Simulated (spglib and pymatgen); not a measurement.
Total pair distribution g(r) of the ideal crystal, all pairs weighted alike, broadened by a Gaussian of σ = 0.08 Å:

(r (Å), g(r)): (2.1, 0.00); (2.2, 0.08); (2.3, 0.81); (2.4, 2.81); (2.5, 3.31); (2.6, 2.15); (2.7, 2.22); (2.8, 3.05); (2.9, 2.44); (3.0, 0.93); (3.1, 0.70); (3.2, 0.47); (3.3, 0.21); (3.4, 0.22); (3.5, 0.16); (3.6, 0.04); (3.7, 0.14); (3.8, 0.47); (3.9, 0.61); (4.0, 1.06); (4.1, 1.45); (4.2, 1.06); (4.3, 0.63); (4.4, 0.87); (4.5, 0.95); (4.6, 1.04); (4.7, 1.73); (4.8, 2.12); (4.9, 2.41); (5.0, 1.93); (5.1, 1.10); (5.2, 1.06); (5.3, 0.79); (5.4, 0.36); (5.5, 0.51); (5.6, 0.57); (5.7, 0.39); (5.8, 0.29); (5.9, 0.30); (6.0, 0.35)

Problem. Pick the candidate that matches the pair distribution.
A. Si2W, I4/mmm (No. 139), a = b = 3.2147 Å, c = 7.8021 Å, α = β = γ = 90.00°
B. Si2Mo, I4/mmm (No. 139), a = b = 3.2043 Å, c = 7.8162 Å, α = β = γ = 90.00°
C. Al2Ru, Fddd, origin choice 1 (No. 70), a = 4.7050 Å, b = 7.9797 Å, c = 8.7830 Å, α = β = γ = 90.00°
D. Si3Ru5, Pbam (No. 55), a = 5.2466 Å, b = 9.7820 Å, c = 4.0225 Å, α = β = γ = 90.00°

Solution. D, Si3Ru5, Pbam (No. 55), a = 5.2466 Å, b = 9.7820 Å, c = 4.0225 Å, α = β = γ = 90.00°

Other candidates: Si2W, DFT-relaxed, Materials Project mp-1620; Al2Ru, DFT-relaxed, Materials Project mp-10910; Si2Mo, DFT-relaxed, Materials Project mp-2592.

The structure is the DFT-relaxed one (GGA, GGA+U or r2SCAN) of Materials Project entry mp-1105935. Analysis: spglib and pymatgen, 0.01 Å.
